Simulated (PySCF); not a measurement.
C3H7Se, doublet, geometry from GFN2-xTB; B3LYP/6-311G** in PySCF.

The PySCF input:
```python
from pyscf import gto, scf, dft

mol = gto.M(
    atom='''
C     1.468780   -0.254328    0.865439
Se    0.415542   -0.053767   -0.616285
C    -1.180845    0.709700    0.266033
C    -1.832707   -0.283997    1.206586
H     2.428486   -0.710648    0.700098
H     1.398659    0.495013    1.636415
H    -0.844089    1.601608    0.798234
H    -1.856278    1.006271   -0.537224
H    -1.118785   -0.617674    1.957055
H    -2.678682    0.180148    1.710734
H    -2.189094   -1.154874    0.660020
''',
    basis='6-311g**',
    charge=0,
    spin=1,
    verbose=4,
)

mf = dft.UKS(mol)
mf.xc = 'b3lyp'
mf.kernel()
```

### Question
What does PySCF print? Leave out banner, timings and long lists.

### Answer

```
PySCF version 2.14.0

[INPUT] verbose = 4
[INPUT] num. atoms = 11
[INPUT] num. electrons = 59
[INPUT] charge = 0
[INPUT] spin (= nelec alpha-beta = 2S) = 1
[INPUT] symmetry False subgroup None
[INPUT] Mole.unit = angstrom
[INPUT] Symbol           X                Y                Z      unit          X                Y                Z       unit  Magmom
[INPUT]  1 C      1.468780000000  -0.254328000000   0.865439000000 AA    2.775591937239  -0.480610265808   1.635442687517 Bohr   0.0
[INPUT]  2 Se     0.415542000000  -0.053767000000  -0.616285000000 AA    0.785260573254  -0.101604904539  -1.164609864678 Bohr   0.0
[INPUT]  3 C     -1.180845000000   0.709700000000   0.266033000000 AA   -2.231473645562   1.341138630604   0.502729510096 Bohr   0.0
[INPUT]  4 C     -1.832707000000  -0.283997000000   1.206586000000 AA   -3.463314296573  -0.536676550198   2.280117085734 Bohr   0.0
[INPUT]  5 H      2.428486000000  -0.710648000000   0.700098000000 AA    4.589173437341  -1.342930090970   1.322993480356 Bohr   0.0
[INPUT]  6 H      1.398659000000   0.495013000000   1.636415000000 AA    2.643082451658   0.935438998099   3.092376176130 Bohr   0.0
[INPUT]  7 H     -0.844089000000   1.601608000000   0.798234000000 AA   -1.595097034758   3.026600478912   1.508443643316 Bohr   0.0
[INPUT]  8 H     -1.856278000000   1.006271000000  -0.537224000000 AA   -3.507857031055   1.901576597092  -1.015206227543 Bohr   0.0
[INPUT]  9 H     -1.118785000000  -0.617674000000   1.957055000000 AA   -2.114197242272  -1.167234694265   3.698297960711 Bohr   0.0
[INPUT] 10 H     -2.678682000000   0.180148000000   1.710734000000 AA   -5.061975354802   0.340430381888   3.232818731982 Bohr   0.0
[INPUT] 11 H     -2.189094000000  -1.154874000000   0.660020000000 AA   -4.136788120929  -2.182395568381   1.247257036735 Bohr   0.0

nuclear repulsion = 260.814138603626
number of shells = 70
number of NR pGTOs = 233
number of NR cGTOs = 140
basis = 6-311g**
ecp = {}

******** <class 'pyscf.dft.uks.UKS'> ********
method = UKS
initial guess = minao
damping factor = 0
level_shift factor = 0
DIIS = <class 'pyscf.scf.diis.CDIIS'>
diis_start_cycle = 1
diis_space = 8
diis_damp = 0
SCF conv_tol = 1e-09
SCF conv_tol_grad = None
SCF max_cycles = 50
direct_scf = True
direct_scf_tol = 1e-13
number electrons alpha = 30  beta = 29
XC library pyscf.dft.libxc version 7.1.2
    S. Lehtola, C. Steigemann, M. J. T. Oliveira, and M. A. L. Marques,  SoftwareX 7, 1–5 (2018)
XC functionals = b3lyp
    P. J. Stephens, F. J. Devlin, C. F. Chabalowski, and M. J. Frisch,  J. Phys. Chem. 98, 11623 (1994)
radial grids:
    Treutler-Ahlrichs [JCP 102, 346 (1995); DOI:10.1063/1.469408] (M4) radial grids

becke partition: Becke, JCP 88, 2547 (1988); DOI:10.1063/1.454033
pruning grids: <function nwchem_prune>
grids dens level: 3
symmetrized grids: False
atomic radii adjust function: <function treutler_atomic_radii_adjust>
small_rho_cutoff = 0
Set gradient conv threshold to 3.16228e-05
tot grids = 131440
init E= -2517.33929363246

cycle= 1 E= -2519.98140339153  delta_E= -2.64  |g|= 1.28  |ddm|= 1.85
cycle= 2 E= -2519.91588946847  delta_E= 0.0655  |g|= 0.753  |ddm|= 0.638
cycle= 3 E= -2519.97257216994  delta_E= -0.0567  |g|= 0.462  |ddm|= 0.736
cycle= 4 E= -2520.0528069209  delta_E= -0.0802  |g|= 0.103  |ddm|= 0.424
cycle= 5 E= -2520.05882936337  delta_E= -0.00602  |g|= 0.0178  |ddm|= 0.103
cycle= 6 E= -2520.05897382923  delta_E= -0.000144  |g|= 0.012  |ddm|= 0.0268
cycle= 7 E= -2520.05906325111  delta_E= -8.94e-05  |g|= 0.00298  |ddm|= 0.0131
cycle= 8 E= -2520.05906979679  delta_E= -6.55e-06  |g|= 0.00154  |ddm|= 0.0041
cycle= 9 E= -2520.05907206123  delta_E= -2.26e-06  |g|= 0.000205  |ddm|= 0.00341
cycle= 10 E= -2520.05907209126  delta_E= -3e-08  |g|= 0.000117  |ddm|= 0.000431
cycle= 11 E= -2520.0590720987  delta_E= -7.44e-09  |g|= 3.08e-05  |ddm|= 0.000154
cycle= 12 E= -2520.05907209941  delta_E= -7.13e-10  |g|= 8.89e-06  |ddm|= 4.74e-05
Extra cycle  E= -2520.05907209944  delta_E= -2.77e-11  |g|= 7.73e-06  |ddm|= 2.07e-05
converged SCF energy = -2520.05907209944  <S^2> = 0.75480034  2S+1 = 2.0047946
```
